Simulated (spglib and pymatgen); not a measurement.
Space group Pnma (No. 62); a = 11.549 Å, b = 7.672 Å, c = 7.215 Å, α = 90.00°, β = 90.00°, γ = 90.00°

```tsv
atom	site	symmetry	x	y	z
Er	8d	1	0.1798	0.0032	0.9826
Zr	4c	.m.	0.0055	0.7500	0.4218
S	8d	1	0.0971	0.0371	0.3407
S	4c	.m.	0.3188	0.2500	0.1721
S	4c	.m.	0.0022	0.7500	0.0496
S	4c	.m.	0.2089	0.2500	0.6942
```

### Question
Expand the sites to the full conventional cell.

### Answer
32 atoms, in fractional coordinates:

```csv
atom,x,y,z
Er,0.1798,0.0032,0.9826
Er,0.1798,0.4968,0.9826
Er,0.3202,0.5032,0.4826
Er,0.3202,0.9968,0.4826
Er,0.6798,0.0032,0.5174
Er,0.6798,0.4968,0.5174
Er,0.8202,0.5032,0.0174
Er,0.8202,0.9968,0.0174
Zr,0.0055,0.7500,0.4218
Zr,0.4945,0.2500,0.9218
Zr,0.5055,0.7500,0.0782
Zr,0.9945,0.2500,0.5782
S,0.0971,0.0371,0.3407
S,0.0971,0.4629,0.3407
S,0.4029,0.5371,0.8407
S,0.4029,0.9629,0.8407
S,0.5971,0.0371,0.1593
S,0.5971,0.4629,0.1593
S,0.9029,0.5371,0.6593
S,0.9029,0.9629,0.6593
S,0.1812,0.7500,0.6721
S,0.3188,0.2500,0.1721
S,0.6812,0.7500,0.8279
S,0.8188,0.2500,0.3279
S,0.0022,0.7500,0.0496
S,0.4978,0.2500,0.5496
S,0.5022,0.7500,0.4504
S,0.9978,0.2500,0.9504
S,0.2089,0.2500,0.6942
S,0.2911,0.7500,0.1942
S,0.7089,0.2500,0.8058
S,0.7911,0.7500,0.3058
```

Structure: Materials Project mp-1197488, relaxed with DFT. By spglib and pymatgen, symprec 0.01 Å.
